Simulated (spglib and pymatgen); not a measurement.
## BaO10: one structure

Space group P4/mcc (No. 124); a = b = 6.048 Å, c = 10.901 Å, α = β = γ = 90.00°

| atom | site | symmetry | x | y | z |
|---|---|---|---|---|---|
| Ba | 2b | 4/m.. | 0.0000 | 0.0000 | 0.0000 |
| O | 4h | 4.. | 0.5000 | 0.5000 | 0.0565 |
| O | 16n | 1 | 0.4189 | 0.0677 | 0.0971 |

Question: Which reflections appear in the electron diffraction pattern down [210]?

Answer: one of each Friedel pair, out to 0.74 1/Å (kinematic intensities, thin crystal, no double diffraction; above 0.5 % of the strongest):

```json
[
 {"hkl": "002", "g (1/Å)": "0.183", "d (Å)": "5.450", "I (%)": "100"},
 {"hkl": "1 -2 0", "g (1/Å)": "0.370", "d (Å)": "2.705", "I (%)": "3.5"},
 {"hkl": "1 -2 1", "g (1/Å)": "0.381", "d (Å)": "2.625", "I (%)": "2.9"},
 {"hkl": "1 -2 -1", "g (1/Å)": "0.381", "d (Å)": "2.625", "I (%)": "2.9"},
 {"hkl": "1 -2 2", "g (1/Å)": "0.413", "d (Å)": "2.423", "I (%)": "4.6"},
 {"hkl": "1 -2 -2", "g (1/Å)": "0.413", "d (Å)": "2.423", "I (%)": "4.6"},
 {"hkl": "1 -2 4", "g (1/Å)": "0.521", "d (Å)": "1.920", "I (%)": "7.1"},
 {"hkl": "1 -2 -4", "g (1/Å)": "0.521", "d (Å)": "1.920", "I (%)": "7.1"},
 {"hkl": "006", "g (1/Å)": "0.550", "d (Å)": "1.817", "I (%)": "3.9"},
 {"hkl": "1 -2 5", "g (1/Å)": "0.589", "d (Å)": "1.697", "I (%)": "2.3"},
 {"hkl": "1 -2 -5", "g (1/Å)": "0.589", "d (Å)": "1.697", "I (%)": "2.3"},
 {"hkl": "1 -2 6", "g (1/Å)": "0.663", "d (Å)": "1.508", "I (%)": "7.4"},
 {"hkl": "1 -2 -6", "g (1/Å)": "0.663", "d (Å)": "1.508", "I (%)": "7.4"},
 {"hkl": "008", "g (1/Å)": "0.734", "d (Å)": "1.363", "I (%)": "2.6"},
 {"hkl": "2 -4 0", "g (1/Å)": "0.739", "d (Å)": "1.352", "I (%)": "4.2"}
]
```

Structure: Materials Project mp-1182511, relaxed with DFT. (spglib and pymatgen; tolerance 0.01 Å.)
